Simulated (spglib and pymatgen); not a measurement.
A powder of YAgTe2 is trigonal.

Simulated powder pattern, Cu Kα, λ = 1.54184 Å (kinematic, ideal powder, no thermal factors, no anomalous dispersion; the 18 strongest lines at most, above 1 %, up to 2θ = 90°):

| 2θ (°) | I/Imax (%) |
|---|---|
| 12.08 | 11 |
| 22.92 | 27 |
| 24.30 | 14 |
| 25.99 | 100 |
| 33.65 | 69 |
| 40.26 | 70 |
| 43.80 | 54 |
| 47.58 | 14 |
| 48.55 | 18 |
| 53.45 | 18 |
| 61.00 | 20 |
| 64.85 | 15 |
| 65.87 | 7.8 |
| 68.44 | 7.9 |
| 68.99 | 17 |
| 73.19 | 12 |
| 75.65 | 21 |
| 77.91 | 9.6 |

**Question.** Index the lines and give the lattice centring and cell parameters.

**Answer.** Centring P, a = 4.480 Å, b = 4.480 Å, c = 7.327 Å, α = 90.00°, β = 90.00°, γ = 120.00°. Lines: 12.08° (0001), 22.92° (1 0 -1 0), 24.30° (0002), 25.99° (1 0 -1 1)+(0 1 -1 1), 33.65° (1 0 -1 2)+(0 1 -1 2), 40.26° (1 1 -2 0), 43.80° (0 1 -1 3)+(1 0 -1 3), 47.58° (1 1 -2 2), 48.55° (0 2 -2 1)+(2 0 -2 1), 53.45° (0 2 -2 2)+(2 0 -2 2), 61.00° (2 0 -2 3)+(0 2 -2 3), 64.85° (2 1 -3 1)+(1 2 -3 1), 65.87° (1 1 -2 4), 68.44° (0 1 -1 5)+(1 0 -1 5), 68.99° (2 1 -3 2)+(1 2 -3 2), 73.19° (3 0 -3 0), 75.65° (1 2 -3 3)+(2 1 -3 3), 77.91° (1 1 -2 5). The structure behind the pattern has space group P3m1 (No. 156); the lines alone need not fix it.

Structure: Materials Project mp-1215907, relaxed with DFT. By spglib and pymatgen, symprec 0.01 Å.
